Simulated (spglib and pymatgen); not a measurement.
Space group P4₁2₁2 (No. 92); a = 4.0442 Å, b = 4.0442 Å, c = 8.7833 Å, α = 90.00°, β = 90.00°, γ = 90.00°

| atom | site | symmetry | x | y | z |
|---|---|---|---|---|---|
| O | 8b | 1 | 0.0559 | 0.1360 | 0.2193 |

### Question
Generate every atomic position in the conventional cell.

### Answer
8 atoms, in fractional coordinates:

```
atom       x       y       z
----  ------  ------  ------
O     0.0559  0.1360  0.2193
O     0.1360  0.0559  0.7807
O     0.3640  0.5559  0.4693
O     0.4441  0.6360  0.0307
O     0.5559  0.3640  0.5307
O     0.6360  0.4441  0.9693
O     0.8640  0.9441  0.2807
O     0.9441  0.8640  0.7193
```

Coordinates from mp-723285 of the Materials Project (computed, not measured). Analysis: spglib and pymatgen, 0.01 Å.
